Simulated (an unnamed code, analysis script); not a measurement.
# Linear W chain, spacing 3.025 Å: magnetic anisotropy by several levels

Wanted: the easy axis, the anisotropy energy and the orbital moments of a linear W chain, spacing 3.025 Å, with the cost of each level.

Main program and level: unnamed code; LDA, PAW set soft_1 (files made for PBE).

## 1. Starting point

The cell holds 1 atom: 1 W. Cell: a = 12.000 Å, b = 12.000 Å, c = 3.025 Å, α = 90.0°, β = 90.0°, γ = 90.0°. An idealised lattice of chosen spacing, in vacuum. Vacuum lies along a and b. The structure's axis is c.

## 2. Starting state

The work starts on two spin channels, which tell the size of the moments.

input.yaml reads:

```yaml
crystal:
  lattice:
    - [12.0, 0.0, 0.0]
    - [0.0, 12.0, 0.0]
    - [0.0, 0.0, 3.025]
  atoms:
    - { symbol: W, position: [0.5, 0.5, 0.0], spin: 1.0 }
magnetization:
  spin_polarized: true
kpoints:
  mp_grid: { grid: [1, 1, 9] }
hamiltonian:
  xc: lda
  pseudopotentials: { kind: paw, paw: { folder: soft_1 }, xc_functional: pbe }
scf:
  occupations: { method: fermi_dirac, width: 0.1 }
  max_iter: 120
  convergence: { dr2_threshold: 1.0e-08 }
  lower_state_search: "off"
output:
  write_density: true
  write_potential: true
  elf: true
  volumetric_format: npy
```

The run is started by

```console
$ dft run input.yaml --threads 4 --pin off --max-ram 8192MiB --backend cpu --events-out ev --progress --plain --runs-dir out
```

Numbers of over 12 decimals in the logs are rounded to 6 here.

The log of the run:

```text
Engine: dft, aarch64-unknown-linux-gnu
Pseudopotentials: kind: paw
Pseudopotential: W, paw, valence charge 14, recommended cutoff 420 eV (normal), soft_1/W.paw
Functional definition: SPW92
  exchange = slater_x
  correlation = pw_c
Crystal: 1 atoms, lattice volume = 435.600 Å³
Basis set: ecut = 420 eV, 8475 PW (Γ)
Bands: 12, of which v1, the nominal top of the filled ones, is band 7 counted from 1 (6 counted from 0)
Symmetry: 16 space group operations
Space group: P4/mmm (ITA 123), of the structure as read, at distance tolerance 7.6e-5 Å
Magnetic group: BNS 123.339 (UNI 999), of the structure as read, at distance tolerance 7.6e-5 Å
k-points: 5 of 9
Non-local potential: W, projectors of the file, l = 0: 3, l = 1: 2, l = 2: 2, l = 3: 1
PAW form: soft (Blöchl's): semilocal exchange-correlation on the pseudo side does not see the compensation charge
PAW frozen core: W, regenerated for the run's functional, and the local potential with it (the file was generated under x = pbe(κ = 0.804, μ = 0.219515), c = pbe(β = 0.066725))
PAW one-centre angular grid: W, 590 points (default); XC on 64 Gauss nodes
Initial density: superposition of atomic densities (neutral atoms: chi_scale 0, normalization atom)
Starting moments: Σ|m| = 1 μB on 1 of 1 site
Initial wavefunctions: pseudopotential atomic-orbital guess
Functional: x = slater, c = lda
SCF iter   1: F=—  HF=-10122.155612 eV  |F-HF|=—  |Δ(HF+E_count)|=         —  Δρ=9.55e-3 (↑6.93e-3 ↓9.55e-3)  dr2=9.27e-1  dr2_m=1.19e-1  M=1.267 μB ∫|m|=1.267 μB  β_m=1.00  ethr=3.10e-3  ⟨swp⟩=6.1  Hψ=773  notcnv=0
preconditioner: auto → LDOS  [metal: Δε(μ)=0.069 eV  Ē_g=3.117 eV  σ=0.100 eV  W_gap=0.17  n_scr=24 (ndim 8)  ℏωp=4.4 eV  f_vac=0.801  D(μ)=5.57/eV (n_scr^D=24)]
spin=Collinear: LDOS preconditioning applied to the charge; magnetization (m = ρ↑ − ρ↓) channel mixes plain (no charge-response kernel on spin).
SCF iter   2: F=—  HF=-10122.078904 eV  |F-HF|=—  |Δ(HF+E_count)|=   7.67e-2  Δρ=5.98e-3 (↑4.33e-3 ↓5.98e-3)  dr2=1.88e-1  dr2_m=8.50e-2  M=1.923 μB ∫|m|=1.923 μB  β_m=1.00  ethr=3.10e-3  ⟨swp⟩=2.0  Hψ=226  notcnv=0
SCF iter   3: F=—  HF=-10122.206977 eV  |F-HF|=—  |Δ(HF+E_count)|=   1.28e-1  Δρ=6.71e-3 (↑6.71e-3 ↓4.98e-3)  dr2=6.55e-2  dr2_m=1.16e-1  M=2.756 μB ∫|m|=2.756 μB  β_m=1.00  ethr=1.34e-3  ⟨swp⟩=2.6  Hψ=172  notcnv=0
SCF iter   4: F=—  HF=-10122.366760 eV  |F-HF|=—  |Δ(HF+E_count)|=   1.60e-1  Δρ=6.10e-3 (↑6.10e-3 ↓3.88e-3)  dr2=1.17e-1  dr2_m=7.68e-2  M=3.488 μB ∫|m|=3.488 μB  β_m=1.00  ethr=4.68e-4  ⟨swp⟩=2.1  Hψ=211  notcnv=0
SCF iter   5: F=—  HF=-10122.437212 eV  |F-HF|=—  |Δ(HF+E_count)|=   7.05e-2  Δρ=3.77e-3 (↑3.77e-3 ↓2.20e-3)  dr2=9.53e-2  dr2_m=2.12e-2  M=3.845 μB ∫|m|=3.845 μB  β_m=1.00  ethr=4.68e-4  ⟨swp⟩=2.4  Hψ=198  notcnv=0
SCF iter   6: F=—  HF=-10122.439104 eV  |F-HF|=—  |Δ(HF+E_count)|=   1.89e-3  Δρ=2.07e-3 (↑2.07e-3 ↓1.45e-3)  dr2=3.59e-2  dr2_m=4.94e-3  M=3.998 μB ∫|m|=3.998 μB  β_m=0.30  ethr=4.68e-4  ⟨swp⟩=2.2  Hψ=190  notcnv=0
Mixer restart at iter 6: flushing history
spin-set hold released at iteration 6 (site moments contracting): the magnetisation degrees of freedom join the quasi-Newton model from the next iteration; the mixer history was flushed
SCF iter   7: F=—  HF=-10122.442412 eV  |F-HF|=—  |Δ(HF+E_count)|=   3.31e-3  Δρ=1.63e-3 (↑1.63e-3 ↓1.12e-3)  dr2=2.28e-2  dr2_m=3.50e-3  M=4.025 μB ∫|m|=4.025 μB  β_m=0.65  ethr=2.57e-4  ⟨swp⟩=1.0  Hψ=152  notcnv=0
SCF iter   8: F=—  HF=-10122.449201 eV  |F-HF|=—  |Δ(HF+E_count)|=   6.79e-3  Δρ=4.53e-4 (↑4.53e-4 ↓3.87e-4)  dr2=7.65e-4  dr2_m=4.82e-4  M=4.133 μB ∫|m|=4.133 μB  β_m=0.74  ethr=1.63e-4  ⟨swp⟩=2.0  Hψ=147  notcnv=0
SCF iter   9: F=—  HF=-10122.451317 eV  |F-HF|=—  |Δ(HF+E_count)|=   2.12e-3  Δρ=1.83e-4 (↑1.83e-4 ↓1.75e-4)  dr2=4.63e-5  dr2_m=1.10e-4  M=4.169 μB ∫|m|=4.169 μB  β_m=0.87  ethr=5.46e-6  ⟨swp⟩=2.0  Hψ=170  notcnv=0
SCF iter  10: F=—  HF=-10122.451727 eV  |F-HF|=—  |Δ(HF+E_count)|=   4.10e-4  Δρ=6.40e-5 (↑6.40e-5 ↓6.29e-5)  dr2=1.05e-5  dr2_m=1.39e-5  M=4.193 μB ∫|m|=4.193 μB  β_m=0.93  ethr=3.31e-7  ⟨swp⟩=2.6  Hψ=201  notcnv=0
SCF iter  11: F=—  HF=-10122.451746 eV  |F-HF|=—  |Δ(HF+E_count)|=   1.83e-5  Δρ=1.85e-5 (↑1.85e-5 ↓1.39e-5)  dr2=3.78e-6  dr2_m=1.01e-7  M=4.204 μB ∫|m|=4.204 μB  β_m=0.89  ethr=7.52e-8  ⟨swp⟩=2.1  Hψ=176  notcnv=0
SCF iter  12: F=—  HF=-10122.451830 eV  |F-HF|=—  |Δ(HF+E_count)|=   8.45e-5  Δρ=3.70e-6 (↑3.70e-6 ↓3.15e-6)  dr2=1.23e-7  dr2_m=1.31e-8  M=4.204 μB ∫|m|=4.205 μB  β_m=0.94  ethr=2.70e-8  ⟨swp⟩=2.6  Hψ=183  notcnv=0
iter 13 did not close the SCF: its close was put off for the exchange–correlation potential of the local minority spin (scf_convergence_deferred on its scf_iter line)
SCF iter  13: F=-10122.451832 eV  HF=-10122.451831 eV  |F-HF|=1.13e-7  |Δ(HF+E_count)|=   1.37e-6  Δρ=7.40e-7 (↑7.40e-7 ↓5.46e-7)  dr2=4.56e-9  dr2_m=6.40e-10  M=4.205 μB ∫|m|=4.205 μB  β_m=0.97  ethr=7.14e-11  ⟨swp⟩=3.8  Hψ=438  notcnv=0
SCF iter  14: F=-10122.451831 eV  HF=-10122.451831 eV  |F-HF|=8.55e-11  |Δ(HF+E_count)|=   5.37e-7  Δρ=5.58e-8 (↑5.58e-8 ↓4.33e-8)  dr2=2.32e-11  dr2_m=4.80e-12  M=4.205 μB ∫|m|=4.205 μB  ethr=3.26e-11  ⟨swp⟩=1.6  Hψ=401  notcnv=0
SCF 1 converged in 14 iterations: F = -10122.451831 eV  dr2 = 2.32e-11
  greatest PAW one-centre occupation: 0.999 electrons in one spin orbital (limit 2), on the W atom at site 0 (counted from 0), in its partial waves of l = 0
WARN: The output density's exchange-correlation potential varies sharply where the density is thin. Do not read a vacuum level from v_tot or v_xc, or from such a field of the output density. On a cell that repeats whose density bears no net charge and no dipole along the vacuum's axis use v_es (v_loc + v_h of the components); under efield.dipole_correction with no amplitude use v_es + v_field, which holds any externa [...]
SCF converged after 14 iterations
Magnetization: 4.2048 μB (9.1024 up, 4.8976 down)
Absolute magnetization: 4.2049 μB (∫|ρ↑−ρ↓|, with the PAW one-centre terms)
Spin contamination: 0.0018 ħ² per cell (⟨S²⟩ above its minimum at these occupations)
Per-site moments (μB) at R_I (Å): [(2.934428, 1.2478125)]
Free energy (F): -10122.451831 eV
Harris-Foulkes:  -10122.451831 eV  (|F-HF|=8.55e-11)
Internal energy: -10122.372275 eV  (E = F + TS)
E sigma→0 (E₀):  -10122.412053 eV
Entropy (-TS):   -0.079556 eV (-79.556 meV/atom)
Fermi energy:    -3.364979 eV
--- Per-component energies (eV) ---
  E_band       = -430.112019
  E_kinetic    = 417.554156
  E_local      = -3348.734069  (includes V_loc(G=0)·N_el)
  E_nonlocal   = -16.574651
  E_hartree    = 1454.306820
  E_xc         = -258.879294
  E_vxc        = -222.788028  (∫ρ·V_xc dr)
  E_paw        = -8325.107079  (= ΣΔE_a)
  E_vpaw       = -168.183213  (= ΣTr[D̂ρ^β])
  E_aug_tail   = 0.000150  (compensation charges beyond the density's cutoff)
  E_ewald      = -45.221556
  E_core_change = 0.283249  (= ΣΔE_core)
  E_smearing   = -0.079556  (= −TS)
  E_closure    = 0.000000  (closes the sum)
  Σ components = -10122.451831   (vs F -10122.451831, Δ=0.00e0)
--- Band table (eV; the first three rows and the last of 10) ---
  k-point 0 ↑: bands = [... 3 lower, -41.9703, -7.7515, -5.0131, -4.2926, -4.2925, -2.3738, -2.3738, -1.9273, ... 1 higher]
  k-point 1 ↑: bands = [... 3 lower, -42.0100, -7.3466, -4.8672, -4.2256, -4.2255, -3.1401, -3.1401, -1.2182, ... 1 higher]
  k-point 2 ↑: bands = [... 3 lower, -42.1096, -6.2231, -4.4290, -4.0518, -4.0518, -4.0493, -4.0493, -0.3102, ... 1 higher]
  k-point 4 ↓: bands = [... 3 lower, -40.4022, -3.4314, -3.4314, -1.9446, -1.2835, -1.2834, -0.6882, 2.9539, ... 1 higher]
```

The job ended after 1.9 s (4 threads of Arm Neoverse V2, shared host; peak memory 0.53 GiB).

The column dr2 measures how far the density is from self-consistency, as an energy; F and HF (Harris–Foulkes) agree once it is small.

Spin moment in the atom's sphere by atom:

```csv
atom,spin moment in the atom's sphere (μB)
W1,2.93
```

The run ends ferromagnetic, with a net moment of 4.21 μB a cell. With one W atom carrying the moment, parallel order of its images is forced by the cell, not found.

Spin density in the ca plane at fractional y = 0.500, with atoms of W within 0.2 Å of it.

Values in e/Å³, 24 rows by 16 columns, each cell a mean:
```
0.00 0.00 0.00 0.00 0.00 0.00 0.00 0.00 0.00 0.00 0.00 0.00 0.00 0.00 0.00 0.00
0.00 0.00 0.00 0.00 0.00 0.00 0.00 0.00 0.00 0.00 0.00 0.00 0.00 0.00 0.00 0.00
0.00 0.00 0.00 0.00 0.00 0.00 0.00 0.00 0.00 0.00 0.00 0.00 0.00 0.00 0.00 0.00
0.00 0.00 0.00 0.00 0.00 0.00 0.00 0.00 0.00 0.00 0.00 0.00 0.00 0.00 0.00 0.00
0.00 0.00 0.00 0.00 0.00 0.00 0.00 0.00 0.00 0.00 0.00 0.00 0.00 0.00 0.00 0.00
0.00 0.00 0.00 0.00 0.00 0.00 0.00 0.00 0.00 0.00 0.00 0.00 0.00 0.00 0.00 0.00
0.00 0.00 0.00 0.00 0.00 0.00 0.00 0.00 0.00 0.00 0.00 0.00 0.00 0.00 0.00 0.00
0.01 0.01 0.01 0.01 0.01 0.01 0.01 0.01 0.01 0.01 0.01 0.01 0.01 0.01 0.01 0.01
0.07 0.06 0.06 0.04 0.03 0.02 0.02 0.02 0.01 0.02 0.02 0.02 0.03 0.04 0.06 0.06
0.27 0.25 0.20 0.14 0.09 0.06 0.04 0.03 0.03 0.03 0.04 0.06 0.09 0.14 0.20 0.25
0.62 0.57 0.45 0.32 0.21 0.13 0.08 0.06 0.06 0.06 0.08 0.13 0.21 0.32 0.45 0.57
0.49 0.48 0.49 0.49 0.37 0.22 0.13 0.08 0.07 0.08 0.13 0.22 0.37 0.49 0.49 0.48
0.52 0.50 0.47 0.42 0.31 0.18 0.11 0.08 0.07 0.08 0.11 0.18 0.31 0.42 0.47 0.50
0.54 0.49 0.37 0.25 0.16 0.10 0.07 0.05 0.05 0.05 0.07 0.10 0.16 0.25 0.37 0.49
0.15 0.14 0.12 0.09 0.06 0.04 0.03 0.03 0.02 0.03 0.03 0.04 0.06 0.09 0.12 0.14
0.04 0.04 0.03 0.03 0.02 0.02 0.01 0.01 0.01 0.01 0.01 0.02 0.02 0.03 0.03 0.04
0.01 0.01 0.01 0.01 0.01 0.00 0.00 0.00 0.00 0.00 0.00 0.00 0.01 0.01 0.01 0.01
0.00 0.00 0.00 0.00 0.00 0.00 0.00 0.00 0.00 0.00 0.00 0.00 0.00 0.00 0.00 0.00
0.00 0.00 0.00 0.00 0.00 0.00 0.00 0.00 0.00 0.00 0.00 0.00 0.00 0.00 0.00 0.00
0.00 0.00 0.00 0.00 0.00 0.00 0.00 0.00 0.00 0.00 0.00 0.00 0.00 0.00 0.00 0.00
0.00 0.00 0.00 0.00 0.00 0.00 0.00 0.00 0.00 0.00 0.00 0.00 0.00 0.00 0.00 0.00
0.00 0.00 0.00 0.00 0.00 0.00 0.00 0.00 0.00 0.00 0.00 0.00 0.00 0.00 0.00 0.00
0.00 0.00 0.00 0.00 0.00 0.00 0.00 0.00 0.00 0.00 0.00 0.00 0.00 0.00 0.00 0.00
0.00 0.00 0.00 0.00 0.00 0.00 0.00 0.00 0.00 0.00 0.00 0.00 0.00 0.00 0.00 0.00
```
Columns run along c (3.0 Å), rows up along a (12.0 Å). Atoms in or near the plane, at fractional coordinates: W at (0.00, 0.50).

Valence density in the ca plane at fractional y = 0.500, with atoms of W within 0.2 Å of it. It is the smooth field of the valence electrons, not physical close to the nuclei.

Ten steps, logarithmic in the rise over the least value, from '0' (0.0 e/Å³) to '9' (5.6 e/Å³), each cell a mean:
```
0000000000000000
0000000000000000
0000000000000000
0000000000000000
0000000000000000
0000000000000000
0000000000000000
0000000000000000
1111111111111111
4443222222222344
8887543333345788
9999754434457999
9998754333457899
7765433222334567
3322211111112223
1111000000000111
0000000000000000
0000000000000000
0000000000000000
0000000000000000
0000000000000000
0000000000000000
0000000000000000
0000000000000000
```
Columns run along c (3.0 Å), rows up along a (12.0 Å). Atoms in or near the plane, at fractional coordinates: W at (0.00, 0.50).

ELF in the ca plane at fractional y = 0.500, with atoms of W within 0.2 Å of it. It is the smooth field of the valence electrons, not physical close to the nuclei.

Ten even steps from '_' (0.00) to '@' (0.70), each cell a mean:
```
________________________________
________________________________
________________________________
________________________________
________________________________
________________________________
..........______________........
======----::::......::::----====
****++++==================++++**
****++======++******++======++**
@@@@%%**==--==**##**==--==**%%@@
::==%%@@%%++==++**++==++%%@@%%==
**##@@@@##====******====##@@@@##
%%%%##++==--++**##**++--==++##%%
****++++====++++++++++====++++**
++++++====--------------====++++
----::::::..............::::::--
......______________________....
________________________________
________________________________
________________________________
________________________________
________________________________
________________________________
```
Columns run along c (3.0 Å), rows up along a (12.0 Å). Atoms in or near the plane, at fractional coordinates: W at (0.00, 0.50).

## 3. Denser mesh

Levels at the Fermi energy are partly filled, so moments and energy differences can hang on the k-mesh, and the state is solved again on a denser one.

input.yaml, the sections that differ from step 2:

```yaml
crystal:
  lattice:
    - [12.0, 0.0, 0.0]
    - [0.0, 12.0, 0.0]
    - [0.0, 0.0, 3.025]
  atoms:
    - { symbol: W, position: [0.5, 0.5, 0.0], spin: 2.93 }
kpoints:
  mp_grid: { grid: [1, 1, 35] }
basis:
  ecutwfc: 420.0
checkpoint:
  read: start
  write: ck
  compress: false
  write_wavefunctions: false
  write_every: 100000
# magnetization, hamiltonian, scf: as in step 2
# output: removed
```

The log of the run:

```text
[...]
Magnetization: 4.2034 μB (9.1017 up, 4.8983 down)
Absolute magnetization: 4.2035 μB (∫|ρ↑−ρ↓|, with the PAW one-centre terms)
[...]
Per-site moments (μB) at R_I (Å): [(2.955912, 1.2478125)]
Free energy (F): -10122.466244 eV
[...]
Internal energy: -10122.388244 eV  (E = F + TS)
E sigma→0 (E₀):  -10122.427244 eV
Entropy (-TS):   -0.078000 eV (-78.000 meV/atom)
Fermi energy:    -3.446119 eV
[...]
[key lines of the parts left out:]
SCF converged after 8 iterations
```

Run time: 2.9 s. Hardware: 4 threads; peak memory 0.65 GiB; 11 s of CPU time.

Spin moment in the atom's sphere by atom:

```csv
atom,spin moment in the atom's sphere (μB)
W1,2.96
```

The run ends ferromagnetic, with a net moment of 4.20 μB a cell, against 4.21 μB on the first mesh.

The folder named start holds the saved collinear state.

## 4. Moments along the chain, mesh 1×1×24

Spin–orbit coupling ties the moments to the lattice. One self-consistent run is made for each direction, alike in all else, and the energies are subtracted.

input.yaml, the sections that differ from step 3:

```yaml
crystal:
  lattice:
    - [12.0, 0.0, 0.0]
    - [0.0, 12.0, 0.0]
    - [0.0, 0.0, 3.025]
  atoms:
    - { symbol: W, position: [0.5, 0.5, 0.0], spin: 2.96, spin_axis: [0.0, 0.0, 1.0] }
kpoints:
  mp_grid: { grid: [1, 1, 24] }
hamiltonian:
  xc: lda
  pseudopotentials: { kind: paw_fr, paw: { folder: soft_1 }, xc_functional: pbe }
magnetization:
  noncollinear: true
  spin_orbit: true
output:
  hubbard: { sites: [{ species: W, l: d }] }
# scf, basis: as in step 3
# checkpoint: removed
```

The run is started by

```console
$ dft run input.yaml --threads 2 --pin off --max-ram 4096MiB --backend cpu --events-out ev --progress --plain --runs-dir out
```

The log of the run:

```text
[...]
Crystal: 1 atoms, lattice volume = 435.600 Å³
Basis set: ecut = 420 eV, 8475 PW (Γ)
Bands: 22, of which v1, the nominal top of the filled ones, is band 14 counted from 1 (13 counted from 0)
Symmetry: 8 space group operations + 8 with time reversal
[...]
k-points: 13 of 24
Projection manifold: j_resolved (fully-relativistic pseudo-atomic orbitals)
[...]
Starting moments: Σ|m| = 2.96 μB on 1 of 1 site
[...]
SCF iter   1: F=—  HF=-10145.864742 eV  |F-HF|=—  |Δ(HF+E_count)|=         —  Δρ=3.47e-2  dr2=5.11e-1  dr2_m=1.20e0  ethr=3.10e-3  |M|=2.64e0 ∫|m|=2.64e0 μB  |m|>n=2.5e-1 m-floor=0.0e0 τ_xc=2.0e-48  β_m=0.30  ⟨swp⟩=7.8  Hψ=1654  notcnv=0
[...]
SCF iter  25: F=-10146.155989 eV  HF=-10146.155989 eV  |F-HF|=1.82e-12  |Δ(HF+E_count)|=  7.28e-12  Δρ=3.07e-10  dr2=2.89e-16  dr2_m=1.25e-16  ethr=1.00e-12  |M|=3.83e0 ∫|m|=3.83e0 μB  |m|>n=2.2e-2 m-floor=0.0e0 τ_xc=1.0e-17  ⟨swp⟩=1.0  Hψ=624  notcnv=0
SCF 1 converged in 25 iterations: F = -10146.155989 eV  dr2 = 2.89e-16
[...]
SCF converged after 25 iterations
Magnetization: |M| = 3.8253 μB,  M = (-0.0000, +0.0000, +3.8253) μB
Absolute magnetization: 3.8299 μB (∫|m|, with the PAW one-centre terms)
  site 0: m = (-0.0000, -0.0000, +2.6878) μB, |m| = 2.6878 μB  (R = 1.25 Å)
Free energy (F): -10146.155989 eV
[...]
Internal energy: -10146.062632 eV  (E = F + TS)
E sigma→0 (E₀):  -10146.109310 eV
Entropy (-TS):   -0.093358 eV (-93.358 meV/atom)
Fermi energy:    -3.443414 eV
[...]
--- Band table (eV; the first three rows and the last of 13) ---
  k-point 0: bands = [... 10 lower, -5.0319, -4.6497, -4.0895, -3.3304, -2.6837, -2.4327, -2.1815, -2.0445, ... 4 higher]
  k-point 1: bands = [... 10 lower, -5.0116, -4.6411, -4.0794, -3.3276, -2.7157, -2.6459, -2.2158, -2.0195, ... 4 higher]
  k-point 2: bands = [... 10 lower, -4.9509, -4.6160, -4.0495, -3.3614, -2.8798, -2.8685, -2.3665, -1.9830, ... 4 higher]
  k-point 12: bands = [... 10 lower, -4.1843, -4.1817, -3.6210, -3.4320, -3.3669, -1.9953, -1.8178, -1.6825, ... 4 higher]
--- Occupation matrices: 1 shell (Löwdin-built; ε = 2.00e-2, provisional) ---
  W0 d_5D: site group D4h (4/mmm)
  W0 d_5D spinor Tr n = 4.5516  λ = 0.000 0.001 0.066 0.154 0.234 0.666 0.764 0.825 0.854 0.988  [2× xy 0.50 E3/2g(1.00) | xz 0.48 E3/2g(1.00) | z2 0.96 E1/2g(1.00) | xz 0.47 E1/2g(1.00) | xz 0.49 E3/2g(1.00) | xz 0.48 E1/2g(1.00) | z2 0.93 E1/2g(1.00) | x2-y2 0.50 E3/2g(1.00) | xy 0.48 E3/2g(1.00)]
  Tr n, λ and their labels are of the run-group-symmetrised matrices; stabiliser: 16 of 32 elements of G0×{1,Θ} (closed), max defect 2.4e-15 at τ = 4.2e-3
```

Wall time 38 s (2 threads); peak memory 0.95 GiB.

It ends ferromagnetic, with 2.69 μB on the largest site. The orbital moment of W no. 1 has a size of 0.095 μB.

Orbital moment of the d or f shell by atom:

```csv
atom,x (μB),y (μB),z (μB),size
W1,0.0000,0.0000,-0.0953,0.0953
```

## 5. Moments across, x, mesh 1×1×24

Edit input.yaml of step 4 so:

```diff
@@ -6,3 +6,3 @@
   atoms:
-    - { symbol: W, position: [0.5, 0.5, 0.0], spin: 2.96, spin_axis: [0.0, 0.0, 1.0] }
+    - { symbol: W, position: [0.5, 0.5, 0.0], spin: 2.96, spin_axis: [1.0, 0.0, 0.0] }
 kpoints:
```

The log of the run:

```text
[...]
Crystal: 1 atoms, lattice volume = 435.600 Å³
Basis set: ecut = 420 eV, 8475 PW (Γ)
Bands: 22, of which v1, the nominal top of the filled ones, is band 14 counted from 1 (13 counted from 0)
Symmetry: 4 space group operations + 4 with time reversal
[...]
k-points: 13 of 24
Projection manifold: j_resolved (fully-relativistic pseudo-atomic orbitals)
[...]
--- Occupation matrices: 1 shell (Löwdin-built; ε = 2.00e-2, provisional) ---
  W0 d_5D: site group D4h (4/mmm)
  W0 d_5D spinor Tr n = 4.5629  λ = 0.000 0.000 0.129 0.131 0.161 0.665 0.712 0.822 0.971 0.972  [2× x2-y2 0.50 E3/2g(1.00) | 2× xz 0.47 E1/2g(0.51) | z2 0.69 E1/2g(0.74) | yz 0.87 E1/2g(0.60) | xz 0.95 E1/2g(0.65) | z2 0.86 E1/2g(0.99) | 2× x2-y2 0.48 E3/2g(1.00)]
[...]
[key lines of the parts left out:]
SCF converged after 24 iterations
Magnetization: |M| = 3.8498 μB,  M = (+3.8498, -0.0000, -0.0000) μB
Free energy (F): -10146.181716 eV
Fermi energy:    -3.430689 eV
```

Wall time 36 s (2 threads); peak memory 0.95 GiB.

It ends ferromagnetic, with 2.70 μB on the largest site, -25.7 meV from the first direction. The orbital moment of W no. 1 has a size of 0.11 μB.

For the largest orbital moment of the d or f shell, step 4 gave 0.0953 μB; this run, with direction across, x, gives 0.108 μB (+13 %).

(Continued in part 2 of 2.)

[Logs and program files are shortened in this print: banners, set-up blocks, solver, clock and traceback lines can be left out without a mark of their own.]

[Logs are printed without paths, hosts, clocks, repeated set-up lines and the standing remarks that a program may print on its own settings, such as how far it seeks lower states.]

[Hosts, paths, dates, database ids (printed as entryN), source tags and the programs' standing remarks are cut or masked in the printed files.]
